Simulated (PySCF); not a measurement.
Gas-phase reaction: TeO2 + H2O2 ⇌ H2Te + 4 O

Computed with PySCF and rigid-rotor harmonic-oscillator thermochemistry at 1 bar. † marks an energy on the PBE0/def2-TZVP geometry and frequencies; other levels use their own. CCSD(T) freezes the core. Open shells (unrestricted): O (multiplicity 3); the rest are closed-shell singlets. Spin-orbit splitting is ignored; it lowers the true energy and changes the entropy of O. Te: scalar-relativistic def2 core potential, no spin-orbit coupling. CCSD(T) isn't extrapolated to the basis-set limit. Warning, large T1 diagnostic: TeO2 (CCSD(T)/def2-SVP†, CCSD(T)/def2-TZVPP†).

PBE0/def2-QZVP† gives ΔH°(298 K) = 1234 kJ.

What do CCSD(T)/def2-TZVPP†, CCSD(T)/def2-SVP†, PBE0/def2-TZVP give?

CCSD(T)/def2-TZVPP†: 1186 kJ; CCSD(T)/def2-SVP†: 988 kJ; PBE0/def2-TZVP: 1211 kJ. For scale, ΔH°(298 K) is 1234 kJ at this level, 1226 kJ at ωB97M-V/def2-TZVP†, and runs from 216 to 2712 kJ over the 18 levels computed.
